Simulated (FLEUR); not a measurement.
# Fixed-spin-moment curve of MnZn with FLEUR, part 2 of 2

Wanted: E(M) for MnZn, with its minima.

FLEUR MaX-R8.1; PBE; all-electron FLAPW, Dirac cores, scalar-relativistic bands.

So far, magnetization (μB): step 2 (unconstrained state) 3.17.

### 4. Moment fixed at 3.207 μB

Two Fermi energies hold the total moment; the run starts from the free run's density.

inp.xml

```
<?xml version="1.0" encoding="UTF-8" standalone="no"?>
<fleurInput fleurInputVersion="0.39">
   <comment>
      MnZn
   </comment>
   <calculationSetup>
      <cutoffs Kmax="3.6" Gmax="10.8" GmaxXC="10.8" numbands="0"/>
      <scfLoop itmax="120" minDistance="0.00002" maxIterBroyd="15" imix="Anderson" alpha="0.05" precondParam="0.0" spinf="2.0" sdNocoIR="T"/>
      <coreElectrons ctail="T" frcor="F" kcrel="0" coretail_lmax="0"/>
      <xcFunctional name="pbe" relativisticCorrections="F"/>
      <magnetism jspins="2" fixed_moment="3.207"/>
      <soc l_soc="F" theta="0.0" phi="0.0" spav="F"/>
      <expertModes spex="0" secvar="F"/>
      <geometryOptimization l_f="F" forcealpha="1.0" forcemix="BFGS" epsdisp="0.00001" epsforce="0.00001"/>
      <ldaU l_linMix="F" mixParam="0.05" spinf="1.0"/>
   </calculationSetup>
   <cell>
      <bzIntegration valenceElectrons="27.0" mode="hist" fermiSmearingEnergy="0.00183747">
         <kPointListSelection listName="default-1"/>
         <xi:include xmlns:xi="http://www.w3.org/2001/XInclude" href="kpts.xml"> </xi:include>
      </bzIntegration>
      <xi:include xmlns:xi="http://www.w3.org/2001/XInclude" href="sym.xml"> </xi:include>
      <bulkLattice scale="1.0">
         <bravaisMatrix>
            <row-1>    5.8014592025219995     0.0000000000000000     0.0000000000000000</row-1>
            <row-2>    0.0000000000000000     5.8014592025219995     0.0000000000000000</row-2>
            <row-3>    0.0000000000000000     0.0000000000000000     5.8014592025219995</row-3>
         </bravaisMatrix>
      </bulkLattice>
   </cell>
   <atomSpecies>
      <species name="Manganese 3.500" element="Mn" atomicNumber="25">
         <mtSphere radius="2.45" gridPoints="811" logIncrement="0.015"/>
         <atomicCutoffs lmax="10" lnonsphr="8"/>
         <electronConfig flipSpins="F">
            <coreConfig>(1s1/2) (2s1/2) (2p1/2) (2p3/2)</coreConfig>
            <valenceConfig>(3s1/2) (3p1/2) (3p3/2) (4s1/2) (3d3/2) (3d5/2)</valenceConfig>
            <stateOccupation state="(3d3/2)" spinUp="1.25" spinDown="0.75"/>
            <stateOccupation state="(3d5/2)" spinUp="3.0" spinDown="0.0"/>
         </electronConfig>
         <energyParameters s="4" p="4" d="3" f="4"/>
         <lo type="SCLO" l="0" n="3" eDeriv="0"/>
         <lo type="SCLO" l="1" n="3" eDeriv="0"/>
      </species>
      <species name="Zinc (Zn)" element="Zn" atomicNumber="30">
         <mtSphere radius="2.45" gridPoints="811" logIncrement="0.015"/>
         <atomicCutoffs lmax="10" lnonsphr="8"/>
         <electronConfig flipSpins="F">
            <coreConfig>(1s1/2) (2s1/2) (2p1/2) (2p3/2) (3s1/2) (3p1/2) (3p3/2)</coreConfig>
            <valenceConfig>(4s1/2) (3d3/2) (3d5/2)</valenceConfig>
         </electronConfig>
         <energyParameters s="4" p="4" d="3" f="4"/>
      </species>
   </atomSpecies>
   <atomGroups>
      <atomGroup species="Manganese 3.500">
         <relPos label="                   1">.0000000000 .0000000000 .0000000000</relPos>
         <force calculate="T" relaxXYZ="TTT"/>
      </atomGroup>
      <atomGroup species="Zinc (Zn)">
         <relPos label="                   2">1.000/2.000 1.000/2.000 1.000/2.000</relPos>
         <force calculate="T" relaxXYZ="TTT"/>
      </atomGroup>
   </atomGroups>
   <output dos="F" band="F" slice="F">
      <bandDOS minEnergy="-.5*Htr" maxEnergy="0.5*Htr" sigma="0.015" storeEVData="T"/>
      <plotting iplot="0" polar="F">
         <plot TwoD="T" vec1="  1.0  0.0  0.0" vec2="  0.0  1.0  0.0" vec3="  0.0  0.0  1.0" zero="  0.0  0.0  0.0" file="plot"/>
      </plotting>
      <moessbauerParams electricFieldGradient="F" isomerShift="F" coreHyperfine="F" valenceHyperfine="F"/>
   </output>
</fleurInput>
```

The run is started by

```
$ OMP_NUM_THREADS=1 mpirun -n 4 fleur_MPI > fleur.log
```

The program printed:

```text
[banner, memory and clock lines left out]
Welcome to FLEUR        (www.flapw.de)
      MaX-Release 8.1          (www.max-centre.eu)

 ========== k-point set info ==========
 Selected k-point list: default-1
 k-point list type: mesh
 12 x 12 x 12
 Number of k points: 84

 [... set-up left out ...]
 Iteration:     1   Distance:       0.56680911 me/bohr^3
 Iteration:     2   Distance:       0.54351001 me/bohr^3
 Iteration:     3   Distance:       0.08130960 me/bohr^3
 Iteration:     4   Distance:       0.05278418 me/bohr^3
 Iteration:     5   Distance:       0.02498995 me/bohr^3
 Iteration:     6   Distance:       0.01690255 me/bohr^3
 Iteration:     7   Distance:       0.00640923 me/bohr^3
 Iteration:     8   Distance:       0.00214938 me/bohr^3
 Iteration:     9   Distance:       0.00278974 me/bohr^3
 Iteration:    10   Distance:       0.00012539 me/bohr^3
 Iteration:    11   Distance:       0.00002552 me/bohr^3
 Iteration:    12   Distance:       0.00001761 me/bohr^3

 ********************************************************************
 Run finished successfully
 Stop message:
   all done
 ********************************************************************

--- out.xml (last complete iteration) ---
<iteration numberForCurrentRun="   12" overallNumber="   37">
         [... left out ...]
         <bandgap value="0.0112618465" units="eV"/>
         <sumValenceSingleParticleEnergies value="-6.1458612500" units="Htr"/>
         <bandgap value="0.0252992519" units="eV"/>
         <sumValenceSingleParticleEnergies value="-12.3482510031" units="Htr"/>
         <FermiEnergy value="0.2753036064" units="Htr"/>
         <FixedTotalMoment fermiEnergyUp="0.2759573973" fermiEnergyDown="0.2753036064" units="Htr"/>
         [... left out ...]
         <magneticMomentsInMTSpheres units="muBohr">
            <globalMagMoment atomType="1" vec="0.00000   0.00000   3.29460"/>
            <globalMagMoment atomType="2" vec="0.00000   0.00000  -0.08973"/>
         </magneticMomentsInMTSpheres>
         [... left out ...]
         <totalEnergy value="    -2954.7723455078" units="Htr">
            <sumOfEigenvalues value="    -1700.3529667723">
               <coreElectrons value="-1688.0047157692"/>
               <valenceElectrons value="-12.3482510031"/>
            </sumOfEigenvalues>
         [... left out ...]
            <freeEnergy value="-2954.7728462404"/>
            <extrapolationTo0K value="-2954.7725958741"/>
         </totalEnergy>
         <densityConvergence units="me/bohr^3">
            <chargeDensity spin="1" distance="0.0000084561"/>
            <chargeDensity spin="2" distance="0.0000148962"/>
            <overallChargeDensity distance="0.0000176124"/>
            <spinDensity distance="0.0000166316"/>
         </densityConvergence>
      </iteration>
```

Elapsed: 12 s, on 4 MPI ranks of Arm Neoverse V1, shared host; peak memory 0.22 GiB; 46 s of CPU time.

This step gave:

| Property | Result |
| --- | --- |
| magnetization | 3.207 μB |

Its energy lies +0.2 meV a cell from the free run's.

### 5. Moment fixed at 2.673 μB

inp.xml: that of step 4 with these lines changed.

```diff
@@ -10,3 +10,3 @@
       <xcFunctional name="pbe" relativisticCorrections="F"/>
-      <magnetism jspins="2" fixed_moment="3.207"/>
+      <magnetism jspins="2" fixed_moment="2.673"/>
       <soc l_soc="F" theta="0.0" phi="0.0" spav="F"/>
```

The program printed:

```text
[banner, memory and clock lines left out]
Welcome to FLEUR        (www.flapw.de)
      MaX-Release 8.1          (www.max-centre.eu)

 ========== k-point set info ==========
 Selected k-point list: default-1
 k-point list type: mesh
 12 x 12 x 12
 Number of k points: 84

 [... set-up left out ...]
 Iteration:     1   Distance:       7.66590256 me/bohr^3
 Iteration:     2   Distance:       7.33127615 me/bohr^3
 Iteration:     3   Distance:       1.00750658 me/bohr^3
 Iteration:     4   Distance:       0.68934359 me/bohr^3
 Iteration:     5   Distance:       0.61468117 me/bohr^3
[...]
<sumOfEigenvalues value="    -1700.4536338231">
               <coreElectrons value="-1688.0831576711"/>
               <valenceElectrons value="-12.3704761520"/>
            </sumOfEigenvalues>
         [... left out ...]
            <freeEnergy value="-2954.7707341576"/>
            <extrapolationTo0K value="-2954.7705395816"/>
         </totalEnergy>
         <densityConvergence units="me/bohr^3">
            <chargeDensity spin="1" distance="0.0000049021"/>
            <chargeDensity spin="2" distance="0.0000072224"/>
            <overallChargeDensity distance="0.0000107296"/>
            <spinDensity distance="0.0000061045"/>
         </densityConvergence>
      </iteration>
```

The job ended after 17 s (4 MPI ranks; peak memory 0.22 GiB).

Read from the output:

```
magnetization : 2.673 μB
```

Its energy lies +57.6 meV a cell from the free run's.

### 6. Moment fixed at 3.742 μB

inp.xml: that of step 5 with these lines changed.

```diff
@@ -10,3 +10,3 @@
       <xcFunctional name="pbe" relativisticCorrections="F"/>
-      <magnetism jspins="2" fixed_moment="2.673"/>
+      <magnetism jspins="2" fixed_moment="3.742"/>
       <soc l_soc="F" theta="0.0" phi="0.0" spav="F"/>
```

The program printed:

```text
[banner, memory and clock lines left out]
Welcome to FLEUR        (www.flapw.de)
      MaX-Release 8.1          (www.max-centre.eu)

 ========== k-point set info ==========
 Selected k-point list: default-1
 k-point list type: mesh
 12 x 12 x 12
 Number of k points: 84

 [... set-up left out ...]
 Iteration:     1   Distance:       7.90051457 me/bohr^3
 Iteration:     2   Distance:       7.56391523 me/bohr^3
 Iteration:     3   Distance:       1.60851369 me/bohr^3
 Iteration:     4   Distance:       0.56100427 me/bohr^3
 Iteration:     5   Distance:       0.49842603 me/bohr^3
[...]
<sumOfEigenvalues value="    -1700.3005430500">
               <coreElectrons value="-1687.9450042744"/>
               <valenceElectrons value="-12.3555387756"/>
            </sumOfEigenvalues>
         [... left out ...]
            <freeEnergy value="-2954.7708728657"/>
            <extrapolationTo0K value="-2954.7706267957"/>
         </totalEnergy>
         <densityConvergence units="me/bohr^3">
            <chargeDensity spin="1" distance="0.0000037072"/>
            <chargeDensity spin="2" distance="0.0000038730"/>
            <overallChargeDensity distance="0.0000064457"/>
            <spinDensity distance="0.0000039925"/>
         </densityConvergence>
      </iteration>
```

Run time: 17 s. Hardware: 4 MPI ranks; peak memory 0.22 GiB; 68 s of CPU time.

Read from the output:

```
magnetization : 3.742 μB
```

Its energy lies +53.9 meV a cell from the free run's.

### 7. All moments

The other moments were run in the same way.

Table of energy over the lowest by total spin moment:

```csv
total spin moment (μB a cell),energy over the lowest (meV a cell)
0.00,974
0.54,921
1.07,760
1.60,514
2.14,262
2.67,57.6
3.17,0
3.21,0.165
3.74,53.9
4.28,301
```

The moment, largest sphere moment by total spin moment:

```csv
total spin moment (μB a cell),"moment, largest sphere moment (μB)"
0.00,0
0.54,0.599
1.07,1.19
1.60,1.76
2.14,2.29
2.67,2.82
3.17,3.26
3.21,3.29
3.74,3.71
4.28,4.03
```

### 8. Results

```json
{
  "moment of the free run": "3.17 μB a cell",
  "moment of the lowest point": "3.17 μB a cell",
  "energy of the spinless run": "974 meV a cell over the lowest"
}
```

In words: The lowest point lies 974 meV a cell under the spinless run, in free energy at a smearing of 0.05 eV. The point at zero is the spinless run. Opposed orders, which also have no total moment, were not run.

[Logs and program files are shortened in this print: banners, set-up blocks, solver, clock and traceback lines can be left out without a mark of their own.]

[Logs are printed without paths, hosts, clocks, repeated set-up lines and the standing remarks that a program may print on its own settings, such as how far it seeks lower states.]

[Hosts, paths, dates, database ids (printed as entryN), source tags and the programs' standing remarks are cut or masked in the printed files.]

[Where a cell is said to come from a database of computed structures, the database is the Materials Project.]
